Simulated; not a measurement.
Input (RI-MP2/cc-pVQZ): A basis named .json is the Basis Set Exchange file of that set.

Input for the program:
```yaml
crystal:
  periodic: [false, false, false]
  atoms:
    - {symbol: B, position_ang: [-0.00000000, -0.00000000, -0.81583074]}
    - {symbol: N, position_ang: [0.00000000, 0.00000000, 0.38359459]}
    - {symbol: H, position_ang: [0.00000000, 0.00000000, 1.39399155]}
basis:
  gaussian:
    orbitals: cc-pVQZ
    fitting: {mean_field: def2-universal-jkfit, correlation: cc-pVQZ-RIFIT.json}
total_charge: 1
magnetization: {spin_polarized: false}
correlation: {method: mp2, electrons: outside_noble_gas}
```

End of the output:

```
WARN dft: RAYON_NUM_THREADS=1 ignored (pool sized by the plan → 1); use --threads N
Functional definition: HF
integrals: 0.04 GiB planned
170 factors; integrals over basis functions are off by at most 2.4e0 eV
319 factors; integrals over basis functions are off by at most 5.5e-1 eV
mean field: 0.18 GiB planned
mean field evaluation 1: about -2145.0394 eV, gradient 7.5e1 eV
mean field evaluation 2: about -2145.9988 eV, gradient 6.9e1 eV
mean field evaluation 4: about -2156.5240 eV, gradient 2.0e0 eV
mean field evaluation 8: about -2156.5532 eV, gradient 1.8e-6 eV
mean field evaluation 16: about -2154.1415 eV, gradient 8.6e0 eV
mean field -2156.55321960 eV, -79.2518690560 hartree, gradient 1.8e-6 eV, S^2 0.000000; 5 other end points of the search recorded, 0 dependent functions left out; unrestricted orbitals would lower it
mean field evaluation 32: about -2157.6322 eV, gradient 2.3e0 eV
unrestricted determinant -2158.16309202 eV, -79.3110307761 hartree, S^2 1.0346
2 core orbitals not correlated
reference -2156.55321960 eV, -79.2518690560 hartree; 4, 4 occupied and 134, 134 virtual orbitals, 319 factors
second order -7.93748690 eV of doubles, -0.00000000 eV of singles
Total energy: -2164.49070650 eV, -79.5435663192 hartree
```
